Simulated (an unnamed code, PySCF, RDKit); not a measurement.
Constitutional and geometric isomers with formula C2H2O2. Isolated molecules, 0 K electronic values unless said otherwise. One relaxed conformer stands for each flexible species; it need not be the lowest. Strings in code marks are SMILES.

Quantity: electronic energy of isomers of C2H2O2 relative to `O=CC=O` (O–C–C–O torsion 180°), in kJ/mol. The restricted reference of `O=CC=O` is unstable towards unrestricted orbitals. Force-field values (RDKit) are differences of steric energies, which aren't made for comparing isomers with other bonds.

Level 1: frozen-core CCSDT(Q)/6-31g // B3LYP-D3(BJ)/def2-TZVP (unnamed code)
Level 2: B3LYP-D3(BJ)/def2-TZVP (PySCF)
Level 3: PBE-D3(BJ)/def2-TZVP // B3LYP-D3(BJ)/def2-TZVP (PySCF)
Level 4: UFF, relaxed from the DFT geometry (RDKit)

```json
[
 {"species": "`O=C=CO`", "level 2": "57.5", "level 3": "48.2", "level 4": "-1.42"},
 {"species": "`O=C1CO1`", "level 2": "39.04", "level 3": "13.81", "level 4": "468.5"}
]
```

What does level 1 give for each?


- `O=C=CO`: 87.2
- `O=C1CO1`: 102.1
